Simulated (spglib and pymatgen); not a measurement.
Space group Pm-3m (No. 221); a = b = c = 3.910 Å, α = β = γ = 90.00°

| atom | site | symmetry | x | y | z |
|---|---|---|---|---|---|
| Ga | 1a | m-3m | 0.0000 | 0.0000 | 0.0000 |
| Pt | 3c | 4/mm.m | 0.0000 | 0.5000 | 0.5000 |

Task: How many optical modes are there at Γ, of which symmetry, and which show in IR and Raman spectra?

Result: Point group m-3m, 4 atoms in the primitive cell, 12 modes. Γ = 3T1u + T2u. Acoustic: T1u. IR active: 2T1u. Raman active: none. Silent: T2u. (Labels as in phonopy's character tables, standard setting.)

Structure: Materials Project mp-11407, relaxed with DFT. (spglib and pymatgen; tolerance 0.01 Å.)
